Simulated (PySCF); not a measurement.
Gas-phase reaction: GeH₃ + H + SiH₂ = H₃SiGeH₃

Computed with PySCF and rigid-rotor harmonic-oscillator thermochemistry at 1 bar. † marks an energy on the PBE0/def2-TZVP geometry and frequencies. CCSD(T) freezes the core. Open shells (unrestricted): GeH₃ (multiplicity 2), H (multiplicity 2); the rest are closed-shell singlets. Ge: all electrons, no relativistic terms. GeH₃: computed as isolated molecules; such fragments, hydroxides, amides, oligomers or adducts are transient or little studied in the gas. CCSD(T) isn't extrapolated to the basis-set limit; its ΔH°(298 K) is -564.4 kJ in def2-SVP and -590.4 kJ in def2-TZVPP. The harmonic model lacks anharmonicity and excited electronic states, which grow with temperature; levels with a mode under 35 cm⁻¹ are left out. Internal rotation in H₃SiGeH₃ is treated as a harmonic vibration of one conformer, which makes the entropy rough.

```csv
level,"ΔE electronic, kJ","ΔH°(298 K), kJ","ΔS°(298 K), J/K","ΔG°(1000 K), kJ"
BLYP/def2-TZVP†,-592,-561,-259,-300
CCSD(T)/def2-TZVPP†,-621,-590,-259,-330
M06-2X/def2-TZVP†,-603,-572,-259,-311
ωB97M-V/def2-TZVP†,-619,-588,-259,-327
ωB97X-V/def2-TZVP†,-642,-611,-259,-350
```
ΔH° is lowest at ωB97X-V/def2-TZVP† and highest at BLYP/def2-TZVP†. No reference value is set beside these.
